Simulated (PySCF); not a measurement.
Gas-phase reaction: Ga2H6 + N2H2 → GaH3.NH3 + GaNH2

Method: PySCF energies plus ideal-gas RRHO corrections (1 bar). † marks an energy on the PBE0/def2-TZVP geometry and frequencies; other levels use their own. MP2 freezes the core. 6-31G* has spherical d functions here. All species are closed-shell singlets. B3LYP is the form with VWN-RPA correlation. Ga: all electrons, no relativistic terms. Adducts (GaH3.NH3) have no counterpoise correction, and HF, PBE, BLYP, B3LYP and PBE0 lack dispersion. Ga2H6, GaH3.NH3, GaNH2: computed as isolated molecules; such fragments, hydroxides, amides, oligomers or adducts are transient or little studied in the gas. MP2 isn't extrapolated to the basis-set limit; its ΔH°(298 K) is -263.7 kJ in def2-SVP and -271.3 kJ in def2-TZVPP. The harmonic model lacks anharmonicity and excited electronic states, which grow with temperature; levels with a mode under 35 cm⁻¹ are left out. Soft modes under 120 cm⁻¹ make the harmonic entropy rough for GaH3.NH3.

ΔH° and ΔS° at 298 K: B3LYP/6-31G* -273 kJ, 19 J/K; BLYP/def2-TZVP† -269 kJ, 20 J/K; HF/6-31G* -263 kJ, 19 J/K; MP2/def2-TZVPP† -271 kJ, 20 J/K; PBE0/def2-QZVP† -267 kJ, 20 J/K.

Q: With the heat capacities included, give log10 K (1 bar) at 1200, 1600, 1800, 2000, 2500 K from B3LYP/6-31G*, BLYP/def2-TZVP†, HF/6-31G*, MP2/def2-TZVPP†, PBE0/def2-QZVP†.

A: 
| T (K) | B3LYP/6-31G* | BLYP/def2-TZVP† | HF/6-31G* | MP2/def2-TZVPP† | PBE0/def2-QZVP† |
|---|---|---|---|---|---|
| 1200 | 12.9 | 12.9 | 12.5 | 13.0 | 12.8 |
| 1600 | 9.9 | 9.9 | 9.6 | 10.0 | 9.8 |
| 1800 | 8.9 | 8.9 | 8.6 | 8.9 | 8.8 |
| 2000 | 8.0 | 8.1 | 7.8 | 8.1 | 8.0 |
| 2500 | 6.6 | 6.6 | 6.4 | 6.7 | 6.6 |
